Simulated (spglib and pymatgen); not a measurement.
# Yb$_{2}$InPd$_{2}$ in P4/mbm

Space group P4/mbm (No. 127); a = 7.4623 Å, b = 7.4623 Å, c = 3.9958 Å, α = 90.00°, β = 90.00°, γ = 90.00°

```csv
atom,site,symmetry,x,y,z
Yb,4h,m.2m,0.1671,0.3329,0.5000
In,2a,4/m..,0.0000,0.0000,0.0000
Pd,4g,m.2m,0.3655,0.1345,0.0000
```

All In atoms are moved by 0.15 Å along [010], the rest is kept.

Q: What space group results, and how do the sites split?

A: Orthorhombic, point group mm2 (order 4, from 16), Pearson symbol oP10. Geometry alone; nothing is said of energy. Sites in one of the equivalent settings:

Space group Pmc2₁ (No. 26); a = 3.996 Å, b = 7.462 Å, c = 7.462 Å, α = 90.00°, β = 90.00°, γ = 90.00°

```json
[
 {"atom": "Yb", "site": "2b", "symmetry": "m..", "x": "0.5000", "y": "0.0829", "z": "0.8329"},
 {"atom": "Yb", "site": "2b", "symmetry": "m..", "x": "0.5000", "y": "0.4171", "z": "0.1671"},
 {"atom": "In", "site": "2a", "symmetry": "m..", "x": "0.0000", "y": "0.2500", "z": "0.5201"},
 {"atom": "Pd", "site": "2a", "symmetry": "m..", "x": "0.0000", "y": "0.1155", "z": "0.1345"},
 {"atom": "Pd", "site": "2a", "symmetry": "m..", "x": "0.0000", "y": "0.6155", "z": "0.3655"}
]
```

Structure: Materials Project mp-21267, relaxed with DFT. By spglib and pymatgen, symprec 0.01 Å.
